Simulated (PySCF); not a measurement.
Gas-phase reaction: CHCl₂ = HCl + CCl

Computed with PySCF and rigid-rotor harmonic-oscillator thermochemistry at 1 bar. † marks an energy on the PBE0/def2-TZVP geometry and frequencies; other levels use their own. MP2 and CCSD(T) freeze the core. Open shells (unrestricted): CHCl₂ (multiplicity 2), CCl (multiplicity 2); the rest are closed-shell singlets. Spin-orbit splitting is ignored; it lowers the true energy and changes the entropy of CCl. CHCl₂: computed as isolated molecules; such fragments, hydroxides, amides, oligomers or adducts are transient or little studied in the gas. MP2 isn't extrapolated to the basis-set limit. CCSD(T) isn't extrapolated to the basis-set limit.

| level | ΔH°(298 K), kJ |
|---|---|
| CCSD(T)/def2-SVP† | … |
| HF/def2-TZVP† | … |
| MP2/def2-SVP† | 269 |
| PBE0/def2-TZVP | 278 |
| LDA/def2-TZVP† | … |
| ωB97X-V/def2-TZVP† | 265 |

Q: Some entries are withheld; supply them.

A: 
- CCSD(T)/def2-SVP†, ΔH°(298 K), kJ: 243
- HF/def2-TZVP†, ΔH°(298 K), kJ: 208
- LDA/def2-TZVP†, ΔH°(298 K), kJ: 329
